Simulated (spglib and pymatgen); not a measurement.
A powder of Lu$_{6}$MnSb$_{2}$ is hexagonal.

Simulated powder pattern, Cu Kα1, λ = 1.54056 Å (kinematic, ideal powder, no thermal factors, no anomalous dispersion; the 18 strongest lines at most, above 1 %, up to 2θ = 90°):

| 2θ (°) | I/Imax (%) |
|---|---|
| 30.84 | 100 |
| 33.55 | 53 |
| 34.56 | 58 |
| 39.36 | 22 |
| 40.73 | 24 |
| 42.53 | 23 |
| 47.76 | 6.0 |
| 52.66 | 17 |
| 55.91 | 30 |
| 57.93 | 6.7 |
| 59.34 | 13 |
| 62.92 | 21 |
| 66.12 | 12 |
| 70.59 | 9.7 |
| 72.11 | 5.8 |
| 76.80 | 6.8 |
| 83.88 | 6.6 |
| 88.22 | 5.7 |

Problem. What lattice and cell parameters give these lines?

Solution. Centring P, a = b = 7.922 Å, c = 4.247 Å, α = β = 90.00°, γ = 120.00°. Lines: 30.84° (1 1 -2 1), 33.55° (2 0 -2 1), 34.56° (2 1 -3 0), 39.36° (3 0 -3 0), 40.73° (2 1 -3 1), 42.53° (0002), 47.76° (3 1 -4 0), 52.66° (3 1 -4 1), 55.91° (2 1 -3 2), 57.93° (4 0 -4 1), 59.34° (3 0 -3 2), 62.92° (3 2 -5 1), 66.12° (4 1 -5 1), 70.59° (1 1 -2 3), 72.11° (2 0 -2 3), 76.80° (4 2 -6 1), 83.88° (5 0 -5 2), 88.22° (4 2 -6 2). The structure behind the pattern has space group P-62m (No. 189); the lines alone need not fix it.

Structure: Materials Project mp-1206042, relaxed with DFT. Worked out with spglib and pymatgen to 0.01 Å.
